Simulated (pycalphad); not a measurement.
An equivalent pycalphad script:

```python
from pycalphad import Database, equilibrium, calculate, variables as v
import numpy as np
db = Database('COST507.tdb')
comps = ['ZR', 'SN', 'VA']
phases = ['BCC_A2', 'BCT_A5', 'HCP_A3', 'LIQUID', 'OMEGA', 'SN2ZR', 'SN3ZR5', 'SNZR4']
eq = equilibrium(db, comps, phases, {v.X('SN'): 0.0416, v.T: np.arange(2000, 499, -75), v.P: 101325, v.N: 1}, output=['HM', 'SM'])
```

Computed with pycalphad from the COST 507 light-alloy database (1999), at 1 atm. These are 1990s assessments: newer ones move some temperatures and phases. Amounts are mole fractions of atoms.

Results at three of the temperatures:

```
T = 2000.00 K, P = 101325 Pa, N = 1 mol of atoms
G = -157433 J/mol, H = 50597 J/mol, S = 104.01 J/(mol K)  (SER reference)
chemical potentials (J/mol): Zr -143758, Sn -472491
phase             fraction      x(Zr)      x(Sn)
BCC_A2              1.0000     0.9584     0.0416
```

```
T = 1775.00 K, P = 101325 Pa, N = 1 mol of atoms
G = -134469 J/mol, H = 43160 J/mol, S = 100.07 J/(mol K)  (SER reference)
chemical potentials (J/mol): Zr -121768, Sn -427082
phase             fraction      x(Zr)      x(Sn)
BCC_A2              1.0000     0.9584     0.0416
```

```
T = 575.00 K, P = 101325 Pa, N = 1 mol of atoms
G = -35661 J/mol, H = -2137 J/mol, S = 58.30 J/(mol K)  (SER reference)
chemical potentials (J/mol): Zr -25248, Sn -275568
phase             fraction      x(Zr)      x(Sn)
HCP_A3              0.7923     0.9999   8.31e-05
SNZR4               0.2077     0.8000     0.2000
```

Changes of the phase set, refined by bisection:

```json
[
 {"T (K)": "1311.4", "phases above": "BCC_A2", "phases below": "BCC_A2 + SNZR4"},
 {"T (K)": "1254.0", "phases above": "BCC_A2 + SNZR4", "phases below": "BCC_A2 + HCP_A3"},
 {"T (K)": "1207.1", "phases above": "BCC_A2 + HCP_A3", "phases below": "HCP_A3"},
 {"T (K)": "1157.5", "phases above": "HCP_A3", "phases below": "HCP_A3 + SNZR4"}
]
```

Database names, with the compositions (at.%) that they take in these runs: SNZR4: Zr 80 Sn 20. BCC_A2 is bcc; HCP_A3 is hcp.
